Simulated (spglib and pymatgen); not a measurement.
Simulated powder pattern, Co Kα, λ = 1.79026 Å (kinematic, ideal powder, no thermal factors, no anomalous dispersion; the 14 strongest lines at most, above 1 %, up to 2θ = 90°):

```json
[
 {"2θ (°)": "17.01", "I/Imax (%)": "33"},
 {"2θ (°)": "17.44", "I/Imax (%)": "20"},
 {"2θ (°)": "23.81", "I/Imax (%)": "23"},
 {"2θ (°)": "24.12", "I/Imax (%)": "16"},
 {"2θ (°)": "29.44", "I/Imax (%)": "25"},
 {"2θ (°)": "30.20", "I/Imax (%)": "48"},
 {"2θ (°)": "37.73", "I/Imax (%)": "31"},
 {"2θ (°)": "37.93", "I/Imax (%)": "16"},
 {"2θ (°)": "38.41", "I/Imax (%)": "100"},
 {"2θ (°)": "39.21", "I/Imax (%)": "33"},
 {"2θ (°)": "48.73", "I/Imax (%)": "34"},
 {"2θ (°)": "49.40", "I/Imax (%)": "26"},
 {"2θ (°)": "58.55", "I/Imax (%)": "16"},
 {"2θ (°)": "62.80", "I/Imax (%)": "25"}
]
```

Task: To which candidate does the pattern belong?
(A) RbCrCl3, C2/c (No. 15), a = 12.2490 Å, b = 7.0120 Å, c = 12.7499 Å, α = γ = 90.00°, β = 94.51°
(B) RbCuCl3, Pbcn (No. 60), a = 7.0464 Å, b = 11.8080 Å, c = 6.2272 Å, α = β = γ = 90.00°
(C) RbCuSe4, P2₁2₁2₁ (No. 19), a = 5.5428 Å, b = 8.9214 Å, c = 13.5022 Å, α = β = γ = 90.00°
(D) RbHg5Cl11, C2/m (No. 12), a = 11.7961 Å, b = 14.3082 Å, c = 6.6215 Å, α = γ = 90.00°, β = 118.51°

Result: B, RbCuCl3, Pbcn (No. 60), a = 7.0464 Å, b = 11.8080 Å, c = 6.2272 Å, α = β = γ = 90.00°

Other candidates: RbHg5Cl11, DFT-relaxed, Materials Project mp-1209214; RbCuSe4, DFT-relaxed, Materials Project mp-18365; RbCrCl3, DFT-relaxed, Materials Project mp-30027.

Coordinates from mp-23055 of the Materials Project (computed, not measured). Analysis: spglib and pymatgen, 0.01 Å.
